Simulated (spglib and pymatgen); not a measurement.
Space group I4/mmm (No. 139); a = b = 3.8582 Å, c = 9.7234 Å, α = β = γ = 90.00°

```csv
atom,site,symmetry,x,y,z
Tb,2a,4/mmm,0.0000,0.0000,0.0000
Co,4d,-4m2,0.0000,0.5000,0.2500
Si,4e,4mm,0.0000,0.0000,0.3702
```

Problem. Decompose the zone-centre vibrations into irreducible representations and say which are IR or Raman active.

Solution. Point group 4/mmm, 5 atoms in the primitive cell, 15 modes. Γ = A1g + B1g + 2Eg + 3A2u + 3Eu. Acoustic: A2u + Eu. IR active: 2A2u + 2Eu. Raman active: A1g + B1g + 2Eg. Silent: none. (Labels as in phonopy's character tables, standard setting.)

Coordinates from mp-3292 of the Materials Project (computed, not measured). (spglib and pymatgen; tolerance 0.01 Å.)
